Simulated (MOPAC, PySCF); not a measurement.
Stepwise substitution at one centre (Si OCH3-C2H5). All species are isolated molecules in the gas phase. One relaxed conformer stands for each flexible species; it need not be the lowest. Strings in code marks are SMILES.

Quantity: redistribution energy (mixed species minus the weighted end members), in kcal/mol. Semi-empirical values (MOPAC) are differences of heats of formation.

Level 1: TPSSh-D3(BJ)/def2-TZVP // B3LYP-D3(BJ)/def2-SVP (PySCF)
Level 2: SVWN5/6-31G* // B3LYP-D3(BJ)/def2-SVP (PySCF)
Level 3: HF/3-21G // B3LYP-D3(BJ)/def2-SVP (PySCF)
Level 4: PM6 // B3LYP-D3(BJ)/def2-SVP (MOPAC)

```
species                                             level 2  level 3  level 4
--------------------------------------------------  -------  -------  -------
1 of 4 OCH3 replaced by C2H5: `CC[Si](OC)(OC)OC`      -0.20    -1.76    -2.32
2 of 4 OCH3 replaced by C2H5: `CO[Si](CC)(OC)CC`       1.18    -1.12    -0.54
3 of 4 OCH3 replaced by C2H5: `[Si](CC)(OC)(CC)CC`     0.80    -1.37    -0.05
```

What does level 1 give for each, and how far do the other levels lie from it on average?


- 1 of 4 OCH3 replaced by C2H5: `CC[Si](OC)(OC)OC`: 0.27
- 2 of 4 OCH3 replaced by C2H5: `CO[Si](CC)(OC)CC`: 1.66
- 3 of 4 OCH3 replaced by C2H5: `[Si](CC)(OC)(CC)CC`: 1.23
Mean absolute difference from level 1, which has limits of its own, over these rows (drawn at random from the members that have all these levels): level 2 0.46 kcal/mol, level 3 2.47 kcal/mol, level 4 2.02 kcal/mol.
